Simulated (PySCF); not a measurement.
Gas-phase reaction: SnHCl3 = SnCl2 + HCl

Computed with PySCF and rigid-rotor harmonic-oscillator thermochemistry at 1 bar. † marks an energy on the PBE0/def2-TZVP geometry and frequencies; other levels use their own. MP2 freezes the core. All species are closed-shell singlets. Sn: scalar-relativistic def2 core potential, no spin-orbit coupling. SnHCl3: computed as isolated molecules; such fragments, hydroxides, amides, oligomers or adducts are transient or little studied in the gas. MP2 isn't extrapolated to the basis-set limit.

```tsv
level	ΔH°(298 K), kJ
HF/def2-TZVP†	47
M06-2X/def2-TZVP†	56
MP2/def2-SVP†	61
PBE/def2-TZVP†	___
PBE0/def2-SVP†	37
PBE0/def2-TZVP	37
r2SCAN/def2-TZVP†	___
LDA/def2-TZVP†	___
ωB97M-V/def2-TZVP†	___
```

Task: Fill in the missing entries.

Result: 
- PBE/def2-TZVP†, ΔH°(298 K), kJ: 19
- r2SCAN/def2-TZVP†, ΔH°(298 K), kJ: 43
- LDA/def2-TZVP†, ΔH°(298 K), kJ: 49
- ωB97M-V/def2-TZVP†, ΔH°(298 K), kJ: 45
